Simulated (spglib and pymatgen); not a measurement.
# La3TaO7 structure problem

```cif
data_La12O28Ta4
_chemical_formula_sum 'La12 Ta4 O28'
_space_group_name_H-M_alt 'Cmcm'
_space_group_IT_number 63
_space_group_name_Hall '-C 2c 2'
_cell_length_a 11.18353
_cell_length_b 7.57835
_cell_length_c 7.77825
_cell_angle_alpha 90.000
_cell_angle_beta 90.000
_cell_angle_gamma 90.000
loop_
_atom_site_label
_atom_site_type_symbol
_atom_site_symmetry_multiplicity
_atom_site_Wyckoff_symbol
_atom_site_fract_x
_atom_site_fract_y
_atom_site_fract_z
_atom_site_occupancy
La1 La 4 a 0.00000 0.00000 0.00000 1
La2 La 8 g 0.22739 0.29683 0.25000 1
Ta1 Ta 4 b 0.00000 0.50000 0.00000 1
O1 O 8 g 0.13012 0.02387 0.25000 1
O2 O 16 h 0.37555 0.18568 0.03255 1
O3 O 4 c 0.00000 0.43755 0.25000 1
```

Compute the powder pattern for Cu Kα radiation (λ = 1.54184 Å).

Simulated powder pattern, Cu Kα, λ = 1.54184 Å (kinematic, ideal powder, no thermal factors, no anomalous dispersion; the 30 strongest lines at most, above 1 %, up to 2θ = 90°):

| 2θ (°) | d (Å) | I/Imax (%) | hkl |
|---|---|---|---|
| 14.12 | 6.274 | 7.1 | (110) |
| 26.16 | 3.406 | 7.5 | (021) |
| 27.94 | 3.193 | 100 | (202) |
| 28.45 | 3.137 | 89 | (220) |
| 29.06 | 3.073 | 5.2 | (311) |
| 30.73 | 2.909 | 8.5 | (221) |
| 32.01 | 2.796 | 24 | (400) |
| 33.00 | 2.714 | 42 | (022) |
| 41.80 | 2.161 | 5.2 | (421) |
| 43.26 | 2.091 | 4.1 | (330) |
| 43.77 | 2.068 | 6.1 | (511) |
| 46.64 | 1.947 | 50 | (422) |
| 46.71 | 1.945 | 18 | (004) |
| 48.02 | 1.895 | 7.1 | (040) |
| 52.32 | 1.748 | 7.1 | (241) |
| 54.60 | 1.681 | 11 | (602) |
| 54.89 | 1.673 | 11 | (620) |
| 55.61 | 1.653 | 29 | (224)+(513) |
| 56.48 | 1.629 | 16 | (242) |
| 57.75 | 1.596 | 10 | (404) |
| 58.88 | 1.568 | 5.9 | (440) |
| 69.24 | 1.357 | 4.8 | (044) |
| 74.89 | 1.268 | 9.0 | (624) |
| 75.24 | 1.263 | 6.2 | (206) |
| 75.63 | 1.257 | 5.6 | (642) |
| 76.68 | 1.243 | 4.6 | (822) |
| 77.88 | 1.227 | 4.5 | (026) |
| 78.32 | 1.221 | 5.3 | (444) |
| 82.05 | 1.174 | 4.5 | (262) |
| 86.68 | 1.123 | 7.9 | (426) |

Coordinates from mp-31415 of the Materials Project (computed, not measured). By spglib and pymatgen, symprec 0.01 Å.
